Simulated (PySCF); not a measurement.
C2H5BF2O, SMILES COCB(F)F.

Coordinates come from a r2SCAN-D4/def2-SVP optimisation. One conformer was computed; it need not be the lowest.

All values below come from TDA-PBE/def2-SVPD in PySCF.

Vertical excitations. The molecule is in vacuum. State labels are in the subgroup Cs.

Problem. Give excitation energies, oscillator strengths and character. (An estimate is asked for; the answer gives what the named calculation found.)

Solution. 
```json
[
 {"state": "S1", "symmetry": "A'", "energy (eV)": "5.43", "λ (nm)": "228", "f": "0.008", "main pairs": "HOMO→LUMO 99 %"},
 {"state": "S2", "symmetry": "A\"", "energy (eV)": "5.92", "λ (nm)": "209", "f": "0.018", "main pairs": "HOMO→LUMO+1 100 %"},
 {"state": "S3", "symmetry": "A\"", "energy (eV)": "6.68", "λ (nm)": "186", "f": "0.011", "main pairs": "HOMO→LUMO+2 99 %"},
 {"state": "S4", "symmetry": "A\"", "energy (eV)": "6.96", "λ (nm)": "178", "f": "0.007", "main pairs": "HOMO−1→LUMO 96 %"},
 {"state": "S5", "symmetry": "A\"", "energy (eV)": "7.28", "λ (nm)": "170", "f": "0.011", "main pairs": "HOMO→LUMO+3 98 %"},
 {"state": "S6", "symmetry": "A'", "energy (eV)": "7.45", "λ (nm)": "166", "f": "0.010", "main pairs": "HOMO−1→LUMO+1 95 %"},
 {"state": "S7", "symmetry": "A\"", "energy (eV)": "7.45", "λ (nm)": "166", "f": "0.014", "main pairs": "HOMO→LUMO+4 99 %"},
 {"state": "S8", "symmetry": "A'", "energy (eV)": "7.80", "λ (nm)": "159", "f": "0.056", "main pairs": "HOMO→LUMO+5 92 %"},
 {"state": "S9", "symmetry": "A\"", "energy (eV)": "8.01", "λ (nm)": "155", "f": "0.012", "main pairs": "HOMO−2→LUMO 95 %"},
 {"state": "S10", "symmetry": "A'", "energy (eV)": "8.22", "λ (nm)": "151", "f": "0.017", "main pairs": "HOMO−1→LUMO+2 95 %"},
 {"state": "T1", "symmetry": "A'", "energy (eV)": "5.24", "λ (nm)": "236", "f": "0", "main pairs": "HOMO→LUMO 100 %"},
 {"state": "T2", "symmetry": "A\"", "energy (eV)": "5.80", "λ (nm)": "214", "f": "0", "main pairs": "HOMO→LUMO+1 99 %"},
 {"state": "T3", "symmetry": "A\"", "energy (eV)": "6.56", "λ (nm)": "189", "f": "0", "main pairs": "HOMO→LUMO+2 97 %"},
 {"state": "T4", "symmetry": "A\"", "energy (eV)": "6.57", "λ (nm)": "189", "f": "0", "main pairs": "HOMO−1→LUMO 93 %"}
]
```
Triplets are in the Tamm–Dancoff approximation.
